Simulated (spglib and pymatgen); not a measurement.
## RbHSeO$_{4}$: a form to analyse

This cell was written in a non-standard basis with a shifted origin.

```yaml
crystal:
  lattice:
    - [0.00000, 7.47748, 0.00000]
    - [0.00000, 0.00000, 12.85284]
    - [4.56875, 7.47748, 12.85284]
  atoms:
    - { symbol: H, position: [0.31850, 0.80354, 0.12498] }
    - { symbol: H, position: [0.37380, 0.08594, 0.56968] }
    - { symbol: H, position: [0.66838, 0.53064, 0.62498] }
    - { symbol: H, position: [0.72368, 0.35884, 0.06968] }
    - { symbol: O, position: [0.92475, 0.49374, 0.26767] }
    - { symbol: O, position: [0.95871, 0.87679, 0.33547] }
    - { symbol: O, position: [0.19748, 0.56695, 0.00364] }
    - { symbol: O, position: [0.26543, 0.39574, 0.42699] }
    - { symbol: O, position: [0.48356, 0.29700, 0.81690] }
    - { symbol: O, position: [0.60719, 0.03641, 0.83547] }
    - { symbol: O, position: [0.55862, 0.23614, 0.37776] }
    - { symbol: O, position: [0.03208, 0.00991, 0.50364] }
    - { symbol: O, position: [0.08347, 0.85307, 0.85919] }
    - { symbol: O, position: [0.77675, 0.55506, 0.76767] }
    - { symbol: O, position: [0.92270, 0.59248, 0.87776] }
    - { symbol: O, position: [0.84470, 0.87957, 0.19102] }
    - { symbol: O, position: [0.11948, 0.65334, 0.31690] }
    - { symbol: O, position: [0.11743, 0.33442, 0.92699] }
    - { symbol: O, position: [0.43499, 0.01269, 0.35919] }
    - { symbol: O, position: [0.01010, 0.32253, 0.69102] }
    - { symbol: Rb, position: [0.54096, 0.63658, 0.02719] }
    - { symbol: Rb, position: [0.64150, 0.89318, 0.52719] }
    - { symbol: Rb, position: [0.40068, 0.25290, 0.66747] }
    - { symbol: Rb, position: [0.50122, 0.99630, 0.16747] }
    - { symbol: Se, position: [0.07987, 0.08924, 0.07849] }
    - { symbol: Se, position: [0.96231, 0.55156, 0.11617] }
    - { symbol: Se, position: [0.99999, 0.33792, 0.57849] }
    - { symbol: Se, position: [0.04219, 0.80024, 0.61617] }
```

Question: What is the symmetry of this crystal? Give space group, standard cell and sites.

Answer: Orthorhombic, point group 222, Pearson symbol oP28; the primitive cell holds 28 atoms. Sites, in one of the equivalent choices of origin:

Space group P2₁2₁2₁ (No. 19); a = 4.5687 Å, b = 7.4775 Å, c = 12.8528 Å, α = 90.00°, β = 90.00°, γ = 90.00°

| atom | site | symmetry | x | y | z |
|---|---|---|---|---|---|
| Rb | 4a | 1 | 0.3201 | 0.0503 | 0.1217 |
| H | 4a | 1 | 0.2223 | 0.1749 | 0.3864 |
| Se | 4a | 1 | 0.2312 | 0.5399 | 0.1257 |
| O | 4a | 1 | 0.0797 | 0.4260 | 0.2193 |
| O | 4a | 1 | 0.3437 | 0.4173 | 0.0285 |
| O | 4a | 1 | 0.0119 | 0.3242 | 0.6702 |
| O | 4a | 1 | 0.0304 | 0.1820 | 0.4282 |

Structure: Materials Project mp-696794, relaxed with DFT. (spglib and pymatgen; tolerance 0.01 Å.)
